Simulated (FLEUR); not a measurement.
# NdAgSn: which magnetic order is lowest

Does NdAgSn prefer parallel or opposed moments?

Main program and level: FLEUR MaX-R8.1; PBE with U = 6.7 eV, J = 0.7 eV on Nd f; all-electron FLAPW, Dirac cores, scalar-relativistic bands.

### 1. Starting point

Symmetry: P6_3mc, No. 186, hexagonal system. The conventional cell has a = 4.784 Å, b = 4.784 Å, c = 7.685 Å, α = 90.00°, β = 90.00°, γ = 120.00°. Nd has 3 Ag at 3.14 Å and 6 Sn at 3.24 to 3.50 Å nearest. Ag has 3 Sn at 2.84 Å and 3 Nd at 3.14 Å nearest. Nearest to Sn lie 4 Ag at 2.84 to 3.19 Å and 6 Nd at 3.24 to 3.50 Å. Farther neighbours are not listed.

As a file:

```xyz
6
Lattice="4.7843 0.0000 0.0000 -2.3921 4.1433 0.0000 0.0000 0.0000 7.6848" Properties=species:S:1:pos:R:3 pbc="T T T"
Nd    0.0000    0.0000    5.8572
Nd    0.0000    0.0000    2.0148
Ag    2.3921    1.3811    7.3501
Ag    0.0000    2.7622    3.5077
Sn    0.0000    2.7622    0.3179
Sn    2.3921    1.3811    4.1603
```

The settings of this session are cheaper than careful work needs (see the inputs), so it shows what such settings give, not the properties of the crystal.

The cell comes from a database of computed structures and need not be the stable phase.

### 2. Order 1, typed as ferro ++

The parallel start is the test of whether parallel moments hold. The U counters the self-interaction that shrinks the moments of a localised shell.

The file n_mmp_mat seeds the f occupations with whole cubic orbitals by Hund's first rule, so that the U acts from the first pass. inpgen writes inp.xml from crystal.txt; cutoffs, mixing, functional, smearing and local orbitals are then set in the file. The k list default-1 (kpts.xml, not shown) is a Γ-centred 4×4×2 mesh; where the ranks do not divide the number of points, some are split in two of half the weight.

inp.xml reads:

```
<?xml version="1.0" encoding="UTF-8" standalone="no"?>
<fleurInput fleurInputVersion="0.39">
   <comment>
      NdAgSn
   </comment>
   <calculationSetup>
      <cutoffs Kmax="2.88" Gmax="8.6" GmaxXC="8.6" numbands="0"/>
      <scfLoop itmax="130" minDistance="0.0001" maxIterBroyd="15" imix="Anderson" alpha="0.05" precondParam="0.0" spinf="2.0" sdNocoIR="T"/>
      <coreElectrons ctail="T" frcor="F" kcrel="0" coretail_lmax="0"/>
      <xcFunctional name="pbe" relativisticCorrections="F"/>
      <magnetism jspins="2"/>
      <soc l_soc="F" theta="0.0" phi="0.0" spav="F"/>
      <expertModes spex="0" secvar="F"/>
      <geometryOptimization l_f="F" forcealpha="1.0" forcemix="BFGS" epsdisp="0.00001" epsforce="0.00001"/>
      <ldaU l_linMix="F" mixParam="0.05" spinf="1.0"/>
   </calculationSetup>
   <cell>
      <bzIntegration valenceElectrons="90.0" mode="hist" fermiSmearingEnergy="0.00183747">
         <kPointListSelection listName="default-1"/>
         <xi:include xmlns:xi="http://www.w3.org/2001/XInclude" href="kpts.xml"> </xi:include>
      </bzIntegration>
      <xi:include xmlns:xi="http://www.w3.org/2001/XInclude" href="sym.xml"> </xi:include>
      <bulkLattice scale="1.0">
         <bravaisMatrix>
            <row-1>    9.0409765100631496     0.0000000000377945     0.0000000000000000</row-1>
            <row-2>   -4.5204882550693695     7.8297153327205162     0.0000000000000000</row-2>
            <row-3>    0.0000000000000000     0.0000000000000000    14.5220729683006766</row-3>
         </bravaisMatrix>
      </bulkLattice>
   </cell>
   <atomSpecies>
      <species name="Neodymium 3.001" element="Nd" atomicNumber="60">
         <mtSphere radius="2.8" gridPoints="925" logIncrement="0.014"/>
         <atomicCutoffs lmax="10" lnonsphr="8"/>
         <electronConfig flipSpins="F">
            <coreConfig>(1s1/2) (2s1/2) (2p1/2) (2p3/2) (3s1/2) (3p1/2) (3p3/2) (4s1/2) (3d3/2) (3d5/2) (4p1/2) (4p3/2) (4d3/2) (4d5/2)</coreConfig>
            <valenceConfig>(5s1/2) (5p1/2) (5p3/2) (6s1/2) (4f5/2) (4f7/2)</valenceConfig>
            <stateOccupation state="(4f5/2)" spinUp="1.2147857142857" spinDown="0.4995"/>
            <stateOccupation state="(4f7/2)" spinUp="2.2857142857143" spinDown="0.0"/>
         </electronConfig>
         <energyParameters s="6" p="6" d="5" f="4"/>
         <ldaU l="3" U="6.7" J="0.7" l_amf="F"/>
         <lo type="SCLO" l="0" n="5" eDeriv="0"/>
         <lo type="SCLO" l="1" n="5" eDeriv="0"/>
      </species>
      <species name="Silver (Ag)" element="Ag" atomicNumber="47">
         <mtSphere radius="2.61" gridPoints="863" logIncrement="0.015"/>
         <atomicCutoffs lmax="10" lnonsphr="8"/>
         <electronConfig flipSpins="F">
            <coreConfig>(1s1/2) (2s1/2) (2p1/2) (2p3/2) (3s1/2) (3p1/2) (3p3/2) (4s1/2) (3d3/2) (3d5/2)</coreConfig>
            <valenceConfig>(4p1/2) (4p3/2) (5s1/2) (4d3/2) (4d5/2)</valenceConfig>
            <stateOccupation state="(5s1/2)" spinUp="0.500000" spinDown="0.500000"/>
         </electronConfig>
         <energyParameters s="5" p="5" d="4" f="4"/>
         <lo type="SCLO" l="1" n="4" eDeriv="0"/>
      </species>
      <species name="Tin (Sn)" element="Sn" atomicNumber="50">
         <mtSphere radius="2.61" gridPoints="863" logIncrement="0.015"/>
         <atomicCutoffs lmax="10" lnonsphr="8"/>
         <electronConfig flipSpins="F">
            <coreConfig>(1s1/2) (2s1/2) (2p1/2) (2p3/2) (3s1/2) (3p1/2) (3p3/2) (4s1/2) (3d3/2) (3d5/2) (4p1/2) (4p3/2)</coreConfig>
            <valenceConfig>(5s1/2) (4d3/2) (4d5/2) (5p1/2) (5p3/2)</valenceConfig>
            <stateOccupation state="(5p1/2)" spinUp="0.333333" spinDown="0.333333"/>
            <stateOccupation state="(5p3/2)" spinUp="0.666667" spinDown="0.666667"/>
         </electronConfig>
         <energyParameters s="5" p="5" d="5" f="4"/>
         <lo type="SCLO" l="2" n="4" eDeriv="0"/>
      </species>
   </atomSpecies>
   <atomGroups>
      <atomGroup species="Neodymium 3.001">
         <relPos label="                   1">.0000000000 .0000000000 -.2378206600</relPos>
         <relPos label="                   2">.0000000000 .0000000000 .2621793400</relPos>
         <force calculate="T" relaxXYZ="TTT"/>
      </atomGroup>
      <atomGroup species="Silver (Ag)">
         <relPos label="                   3">-1.000/3.000 1.000/3.000 -.0435494300</relPos>
         <relPos label="                   4">1.000/3.000 -1.000/3.000 .4564505700</relPos>
         <force calculate="T" relaxXYZ="TTT"/>
      </atomGroup>
      <atomGroup species="Tin (Sn)">
         <relPos label="                   5">1.000/3.000 -1.000/3.000 .0413700900</relPos>
         <relPos label="                   6">-1.000/3.000 1.000/3.000 -.4586299100</relPos>
         <force calculate="T" relaxXYZ="TTT"/>
      </atomGroup>
   </atomGroups>
   <output dos="F" band="F" slice="F">
      <bandDOS minEnergy="-.5*Htr" maxEnergy="0.5*Htr" sigma="0.015" storeEVData="T"/>
      <plotting iplot="0" polar="F">
         <plot TwoD="T" vec1="  1.0  0.0  0.0" vec2="  0.0  1.0  0.0" vec3="  0.0  0.0  1.0" zero="  0.0  0.0  0.0" file="plot"/>
      </plotting>
      <moessbauerParams electricFieldGradient="F" isomerShift="F" coreHyperfine="F" valenceHyperfine="F"/>
   </output>
</fleurInput>
```

crystal.txt reads:

```
NdAgSn
&input film=F cartesian=F /
4.78427873350  0.00000000002  0.00000000000
-2.39213936677  4.14330692199  0.00000000000
0.00000000000  0.00000000000  7.68475007000
1.8897261246
1.0 1.0 1.0

6
60 0.00000000000  0.00000000000  0.76217934000 : 3.001
60 0.00000000000  0.00000000000  0.26217934000 : 3.001
47 0.66666666667  0.33333333333  0.95645057000
47 0.33333333333  0.66666666667  0.45645057000
50 0.33333333333  0.66666666667  0.04137009000
50 0.66666666667  0.33333333333  0.54137009000

&kpt div1=4 div2=4 div3=2 gamma=T /
```

On the command line:

```
$ OMP_NUM_THREADS=1 inpgen -f crystal.txt > inpgen.log  # inp.xml is then edited as shown
$ OMP_NUM_THREADS=1 mpirun -n 4 fleur_MPI > fleur.log
```

Log:

```text
Welcome to FLEUR        (www.flapw.de)
      MaX-Release 8.1          (www.max-centre.eu)

 ========== k-point set info ==========
 Selected k-point list: default-1
 k-point list type: mesh
 4 x 4 x 2
 Number of k points: 8

 ------------Calculation Setup---------------------------
 Number of MPI-tasks      :            4
 Number of PE/node        :            4
 Number of OMP-threads    :            1
 k-points in parallel     :            4
 pe's per k-point         :            1
 No of k-point loops      :            2
 Eigenvalue solver        :       lapack
 Number of basis functions:          488
 Approximate size of matrices (H+S) per k-point:         0.007 GB
 --------------------------------------------------------
 Iteration:     1   Distance:      19.79111878 me/bohr^3
 Iteration:     2   Distance:      17.30814794 me/bohr^3
 Iteration:     3   Distance:      53.42076711 me/bohr^3
 Iteration:     4   Distance:      67.51706617 me/bohr^3
 Invalid elements in DFT+U matrix after mixing:
 Reset of history
 Iteration:     5   Distance:      67.85381876 me/bohr^3
 Iteration:     6   Distance:      14.89577612 me/bohr^3
 Iteration:     7   Distance:      14.12823037 me/bohr^3
 Iteration:     8   Distance:      14.08253150 me/bohr^3
 Iteration:     9   Distance:       8.88408062 me/bohr^3
 Iteration:    10   Distance:      10.14622078 me/bohr^3
[... 39 iterations left out ...]
 Iteration:    50   Distance:       0.00112950 me/bohr^3
 Iteration:    51   Distance:       0.00077039 me/bohr^3
 Iteration:    52   Distance:       0.00072199 me/bohr^3
 Iteration:    53   Distance:       0.00074209 me/bohr^3
 Iteration:    54   Distance:       0.00074159 me/bohr^3
 Iteration:    55   Distance:       0.00062488 me/bohr^3
 Iteration:    56   Distance:       0.00048678 me/bohr^3
 Iteration:    57   Distance:       0.00020296 me/bohr^3
 Iteration:    58   Distance:       0.00017018 me/bohr^3
 Iteration:    59   Distance:       0.00009773 me/bohr^3

 ********************************************************************
 Run finished successfully
 Stop message:
   all done
 ********************************************************************

--- out.xml (last complete iteration) ---
<iteration numberForCurrentRun="   59" overallNumber="   59">
         [... left out ...]
         <bandgap value="0.0613895132" units="eV"/>
         <sumValenceSingleParticleEnergies value="-35.3618434767" units="Htr"/>
         <FermiEnergy value="0.2858239702" units="Htr"/>
         <valenceDensity>
            <mtCharges spin="1">
               <mtCharge atomType="1" total="7.4038866" s="1.0491470" p="2.9182946" d="0.4420457" f="2.9924081"/>
               <mtCharge atomType="2" total="8.0298424" s="0.2495139" p="3.1959012" d="4.5765072" f="0.0064066"/>
               <mtCharge atomType="3" total="6.1232495" s="0.5504537" p="0.5951080" d="4.9672141" f="0.0081090"/>
            </mtCharges>
            <mtCharges spin="2">
               <mtCharge atomType="1" total="4.3416908" s="1.0435353" p="2.9044347" d="0.3603844" f="0.0313568"/>
               <mtCharge atomType="2" total="8.0417871" s="0.2541374" p="3.2019377" d="4.5780459" f="0.0062474"/>
               <mtCharge atomType="3" total="6.1553744" s="0.5564167" p="0.6232970" d="4.9656164" f="0.0078048"/>
            </mtCharges>
            <spinDependentCharge spin="1" total="48.0867680" interstitial="4.9728109" mtSpheres="43.1139571"/>
            <spinDependentCharge spin="2" total="41.9132320" interstitial="4.8355275" mtSpheres="37.0777045"/>
            <totalCharge value="90.0000000000"/>
         </valenceDensity>
         [... left out ...]
         <allElectronCharges>
            <spinDependentCharge spin="1" total="160.0867680" interstitial="4.9746869" mtSpheres="155.1120811"/>
            <spinDependentCharge spin="2" total="153.9132319" interstitial="4.8374120" mtSpheres="149.0758199"/>
            <totalCharge value="313.9999999292"/>
         </allElectronCharges>
         <magneticMomentsInMTSpheres units="muBohr">
            <globalMagMoment atomType="1" vec="0.00000   0.00000   3.06220"/>
            <localMagMoment atomType="1" vec="0.00000   0.00000   3.06220"/>
            <globalMagMoment atomType="2" vec="0.00000   0.00000  -0.01194"/>
            <localMagMoment atomType="2" vec="0.00000   0.00000  -0.01194"/>
            <globalMagMoment atomType="3" vec="0.00000   0.00000  -0.03212"/>
            <localMagMoment atomType="3" vec="0.00000   0.00000  -0.03212"/>
         </magneticMomentsInMTSpheres>
         <moessbauerParams unitsHFF="kG" unitsIS="e/bohr^3" unitsEFG="Htr/bohr^2">
         </moessbauerParams>
         <totalEnergy value="   -42253.0929397716" units="Htr">
            <sumOfEigenvalues value="   -25710.0162557718">
               <coreElectrons value="-25674.6544122951"/>
               <valenceElectrons value="-35.3618434767"/>
            </sumOfEigenvalues>
            <densityCoulombPotentialIntegral value="-69217.7843123550"/>
            <densityEffectivePotentialIntegral value="-70622.5407319024"/>
            <chargeDenXCDenIntegral value="-1076.0547460625"/>
            <FockExchangeEnergyValence value="0.0000000000"/>
            <FockExchangeEnergyCore value="0.0000000000"/>
            <atomTypeDependentContributions atomType="1">
               <electronNucleiInteractionDifferentMTs value="23486.0055284362"/>
               <MadelungTerm value="-60.5433899524"/>
            </atomTypeDependentContributions>
            <atomTypeDependentContributions atomType="2">
               <electronNucleiInteractionDifferentMTs value="12880.4904255912"/>
               <MadelungTerm value="-31.0228006011"/>
            </atomTypeDependentContributions>
            <atomTypeDependentContributions atomType="3">
               <electronNucleiInteractionDifferentMTs value="14977.7011915283"/>
               <MadelungTerm value="-45.6121605624"/>
            </atomTypeDependentContributions>
            <dftUCorrection value="-0.7049830094"/>
            <tkbTimesEntropy value="0.0002865106"/>
            <freeEnergy value="-42253.0932262822"/>
            <extrapolationTo0K value="-42253.0930830269"/>
         </totalEnergy>
         <ldaUDensityMatrix>
            <densityMatrixFor spin="1" atomType="1" uIndex="1" l="3" U="6.70000000" J="0.70000000">
               (+0.49651,+0.00000) (+0.00000,+0.00000) (+0.00000,+0.00000) (+0.00000,+0.00113) (+0.00000,+0.00000) (+0.00000,+0.00000) (+0.49176,+0.00000)
               (+0.00000,+0.00000) (+0.01072,+0.00000) (+0.00000,+0.00000) (+0.00000,+0.00000) (+0.00000,-0.00307) (+0.00000,+0.00000) (+0.00000,+0.00000)
               (+0.00000,+0.00000) (+0.00000,+0.00000) (+0.98806,+0.00000) (+0.00000,+0.00000) (+0.00000,+0.00000) (+0.00000,+0.00307) (+0.00000,+0.00000)
               (+0.00000,-0.00113) (+0.00000,+0.00000) (+0.00000,+0.00000) (+0.00182,+0.00000) (+0.00000,+0.00000) (+0.00000,+0.00000) (+0.00000,-0.00113)
               (+0.00000,+0.00000) (+0.00000,+0.00307) (+0.00000,+0.00000) (+0.00000,+0.00000) (+0.98806,+0.00000) (+0.00000,+0.00000) (+0.00000,+0.00000)
               (+0.00000,+0.00000) (+0.00000,+0.00000) (+0.00000,-0.00307) (+0.00000,+0.00000) (+0.00000,+0.00000) (+0.01072,+0.00000) (+0.00000,+0.00000)
               (+0.49176,+0.00000) (+0.00000,+0.00000) (+0.00000,+0.00000) (+0.00000,+0.00113) (+0.00000,+0.00000) (+0.00000,+0.00000) (+0.49651,+0.00000)
            </densityMatrixFor>
            <densityMatrixFor spin="2" atomType="1" uIndex="1" l="3" U="6.70000000" J="0.70000000">
               (+0.00408,+0.00000) (+0.00000,+0.00000) (+0.00000,+0.00000) (+0.00000,+0.00023) (+0.00000,+0.00000) (+0.00000,+0.00000) (-0.00045,+0.00000)
               (+0.00000,+0.00000) (+0.00717,+0.00000) (+0.00000,+0.00000) (+0.00000,+0.00000) (+0.00000,-0.00008) (+0.00000,+0.00000) (+0.00000,+0.00000)
               (+0.00000,+0.00000) (+0.00000,+0.00000) (+0.00338,+0.00000) (+0.00000,+0.00000) (+0.00000,+0.00000) (+0.00000,+0.00008) (+0.00000,+0.00000)
               (+0.00000,-0.00023) (+0.00000,+0.00000) (+0.00000,+0.00000) (+0.00209,+0.00000) (+0.00000,+0.00000) (+0.00000,+0.00000) (+0.00000,-0.00023)
               (+0.00000,+0.00000) (+0.00000,+0.00008) (+0.00000,+0.00000) (+0.00000,+0.00000) (+0.00338,+0.00000) (+0.00000,+0.00000) (+0.00000,+0.00000)
               (+0.00000,+0.00000) (+0.00000,+0.00000) (+0.00000,-0.00008) (+0.00000,+0.00000) (+0.00000,+0.00000) (+0.00717,+0.00000) (+0.00000,+0.00000)
               (-0.00045,+0.00000) (+0.00000,+0.00000) (+0.00000,+0.00000) (+0.00000,+0.00023) (+0.00000,+0.00000) (+0.00000,+0.00000) (+0.00408,+0.00000)
            </densityMatrixFor>
         </ldaUDensityMatrix>
         <ldaUDensityMatrixConvergence>
            <distance spin="1" distance="0.000005"/>
            <distance spin="2" distance="0.000000"/>
         </ldaUDensityMatrixConvergence>
         <densityConvergence units="me/bohr^3">
            <chargeDensity spin="1" distance="0.0000587263"/>
            <chargeDensity spin="2" distance="0.0000545081"/>
            <overallChargeDensity distance="0.0000573507"/>
            <spinDensity distance="0.0000977277"/>
         </densityConvergence>
      </iteration>
```

Wall time 58 s (4 MPI ranks of Intel Xeon 6975P-C (Granite Rapids), shared host); peak memory 0.41 GiB; 3.8 min of CPU time.

Spin moment in the muffin-tin sphere by atom:

| atom | spin moment in the muffin-tin sphere (μB) |
| --- | --- |
| Nd1 | 3.06 |
| Nd2 | 3.06 |
| Ag3 | -0.01 |
| Ag4 | -0.01 |
| Sn5 | -0.03 |
| Sn6 | -0.03 |

Numbers from this step:

```
free energy                                                       : -1149765.2399 eV
program's band gap on this mesh (in a metal only a level spacing) : 0.06139 eV
magnetization                                                     : 6.173 μB
final state                                                       : ferromagnetic
```

After 59 cycles the largest moment stands at 3.06 μB.

(Part 1 of 3 ends here.)

[Logs and program files are shortened in this print: banners, set-up blocks, solver, clock and traceback lines can be left out without a mark of their own.]

[Logs are printed without paths, hosts, clocks, repeated set-up lines and the standing remarks that a program may print on its own settings, such as how far it seeks lower states.]

[Hosts, paths, dates, database ids (printed as entryN), source tags and the programs' standing remarks are cut or masked in the printed files.]

[Where a cell is said to come from a database of computed structures, the database is the Materials Project.]
